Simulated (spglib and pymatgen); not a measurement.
**ScCl structure problem**

```yaml
crystal:
  lattice:
    - [1.74742, 1.00887, 9.91184]
    - [-1.74742, 1.00887, 9.91184]
    - [0.00000, -2.01774, 9.91184]
  atoms:
    - { symbol: Sc, position: [0.79081, 0.79081, 0.79081] }
    - { symbol: Sc, position: [0.20919, 0.20919, 0.20919] }
    - { symbol: Cl, position: [0.59754, 0.59754, 0.59754] }
    - { symbol: Cl, position: [0.40246, 0.40246, 0.40246] }
```

Q: Give the reciprocal lattice vectors (with 2π) and the volume of the Brillouin zone.

A: rows in 1/Å:
```
 1.7979   1.0380   0.2113
-1.7979   1.0380   0.2113
 0.0000  -2.0760   0.2113
```

Zone volume 2.366 Å⁻³.

Q: How many irreducible k-points remain of a Γ-centred 8×8×8 mesh, with time reversal?

A: 65 of 512.

Coordinates from mp-27507 of the Materials Project (computed, not measured). By spglib and pymatgen, symprec 0.01 Å.
